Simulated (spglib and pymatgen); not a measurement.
A powder of Cd(InSe$_{2}$)$_{2}$ is cubic.

Simulated powder pattern, Cu Kα, λ = 1.54184 Å (kinematic, ideal powder, no thermal factors, no anomalous dispersion; the 18 strongest lines at most, above 1 %, up to 2θ = 90°):

```
2θ (°)  I/Imax (%)
------  ----------
13.25           14
21.71           23
25.52           75
30.90           60
38.08          8.9
40.49           45
44.26          100
51.78           11
54.95           14
56.79          4.1
59.78          6.1
61.53           16
64.38           15
70.44           12
73.12           16
78.88           11
81.46           29
87.08           14
```

What lattice and cell parameters give these lines?

With 1/d² = (h² + k² + l²)/a², the values of sin²θ stand in the ratios 3 : 8 : 11 : 16 : 24 : 27 : 32 : 43 : 48 : 51 : 56 : 59 : 64 : 75 : 80 : 91 : 96 : 107. Centring F, a = 11.577 Å, b = 11.577 Å, c = 11.577 Å, α = 90.00°, β = 90.00°, γ = 90.00°. Lines: 13.25° (111), 21.71° (220), 25.52° (311), 30.90° (400), 38.08° (422), 40.49° (511)+(333), 44.26° (440), 51.78° (533), 54.95° (444), 56.79° (551)+(711), 59.78° (642), 61.53° (553)+(731), 64.38° (800), 70.44° (751)+(555), 73.12° (840), 78.88° (931), 81.46° (844), 87.08° (951)+(773). The structure behind the pattern has space group Fd-3m, origin choice 1 (No. 227); the lines alone need not fix it.

Coordinates from mp-22587 of the Materials Project (computed, not measured). (spglib and pymatgen; tolerance 0.01 Å.)
